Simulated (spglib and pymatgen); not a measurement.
Total pair distribution g(r) of the ideal crystal, all pairs weighted alike, broadened by a Gaussian of σ = 0.08 Å:

(r (Å), g(r)): (2.7, 0.00); (2.8, 0.04); (2.9, 0.79); (3.0, 3.82); (3.1, 4.53); (3.2, 1.68); (3.3, 0.31); (3.4, 0.27); (3.5, 0.52); (3.6, 1.17); (3.7, 2.74); (3.8, 2.58); (3.9, 1.62); (4.0, 1.28); (4.1, 0.72); (4.2, 1.03); (4.3, 1.81); (4.4, 0.79); (4.5, 0.11); (4.6, 0.15); (4.7, 0.17); (4.8, 0.27); (4.9, 0.58); (5.0, 0.72); (5.1, 0.52); (5.2, 0.76); (5.3, 1.57); (5.4, 1.48); (5.5, 0.87); (5.6, 0.60); (5.7, 0.80); (5.8, 1.10); (5.9, 1.42); (6.0, 1.40)

Question: Which structure gives this pair distribution?
A) RbBr, Fm-3m (No. 225), a = b = c = 6.9119 Å, α = β = γ = 90.00°
B) La2Br5, P2₁/m (No. 11), a = 7.9187 Å, b = 4.2918 Å, c = 13.6169 Å, α = γ = 90.00°, β = 90.96°
C) LaI3, Cmcm (No. 63), a = 4.4552 Å, b = 14.6294 Å, c = 10.1612 Å, α = β = γ = 90.00°
D) LaBr2, P6₃/mmc (No. 194), a = b = 4.1369 Å, c = 15.2666 Å, α = β = 90.00°, γ = 120.00°

Answer: B, La2Br5, P2₁/m (No. 11), a = 7.9187 Å, b = 4.2918 Å, c = 13.6169 Å, α = γ = 90.00°, β = 90.96°

Other candidates: LaBr2, DFT-relaxed, Materials Project mp-28572; RbBr, DFT-relaxed, Materials Project mp-22867; LaI3, DFT-relaxed, Materials Project mp-27979.

The structure is the DFT-relaxed one (GGA, GGA+U or r2SCAN) of Materials Project entry mp-28571. (spglib and pymatgen; tolerance 0.01 Å.)
